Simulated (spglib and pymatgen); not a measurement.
Tb₂Re₂Si₂C structure problem

Data:

```yaml
crystal:
  lattice:
    - [5.49277, -2.00406, 0.00000]
    - [5.49277, 2.00406, 0.00000]
    - [-4.25652, 0.00000, 5.51593]
  atoms:
    - { symbol: Tb, position: [0.42814, 0.42814, 0.69982] }
    - { symbol: Tb, position: [0.57186, 0.57186, 0.30018] }
    - { symbol: Si, position: [0.85714, 0.85714, 0.31621] }
    - { symbol: Si, position: [0.14286, 0.14286, 0.68379] }
    - { symbol: Re, position: [0.79333, 0.79333, 0.90807] }
    - { symbol: Re, position: [0.20667, 0.20667, 0.09193] }
    - { symbol: C, position: [0.00000, 0.00000, 0.00000] }
```

Task: Reduce this cell to its standard setting and name the space group.

Result: Monoclinic, point group 2/m, Pearson symbol mS14; the primitive cell holds 7 atoms. Sites, in one of the equivalent choices of origin:

Space group C2/m (No. 12); a = 10.986 Å, b = 4.008 Å, c = 6.967 Å, α = γ = 90.00°, β = 127.66°

```csv
atom,site,symmetry,x,y,z
Tb,4i,m,0.0719,0.5000,0.3002
Si,4i,m,0.1429,0.0000,0.6838
Re,4i,m,0.2067,0.0000,0.0919
C,2a,2/m,0.0000,0.0000,0.0000
```

Coordinates from mp-1025189 of the Materials Project (computed, not measured). Analysis: spglib and pymatgen, 0.01 Å.
